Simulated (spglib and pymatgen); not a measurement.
This cell was written in a non-standard basis with a shifted origin.

```
CELL_PARAMETERS angstrom
      1.33462    -5.23648     1.10578
      7.34374     0.25554     6.10370
     -3.81047    -6.80523    -0.11322
ATOMIC_POSITIONS crystal
  Bi 0.97989 0.25262 0.59928
  Bi 0.97989 0.25262 0.09928
  Cr 0.53175 0.70076 0.82335
  Cr 0.53175 0.70076 0.32335
  O  0.58007 0.19702 0.59541
  O  0.76495 0.60458 0.91053
  O  0.22037 0.60458 0.41053
  O  0.44305 0.19702 0.09541
  O  0.94633 0.74160 0.18457
  O  0.35389 0.74160 0.68457
```

What is the symmetry of this crystal? Give space group, standard cell and sites.

Trigonal, point group 3m, Pearson symbol hR10; the primitive cell holds 10 atoms. Sites, in one of the equivalent choices of origin:

Space group R3c, hexagonal axes (No. 161); a = 5.516 Å, b = 5.516 Å, c = 13.509 Å, α = 90.00°, β = 90.00°, γ = 120.00°

```json
[
 {"atom": "Cr", "site": "6a", "symmetry": "3.", "x": "0.0000", "y": "0.0000", "z": "0.2273"},
 {"atom": "Bi", "site": "6a", "symmetry": "3.", "x": "0.0000", "y": "0.0000", "z": "0.0032"},
 {"atom": "O", "site": "18b", "symmetry": "1", "x": "0.3174", "y": "0.2272", "z": "0.1341"}
]
```

Coordinates from mp-546027 of the Materials Project (computed, not measured). (spglib and pymatgen; tolerance 0.01 Å.)
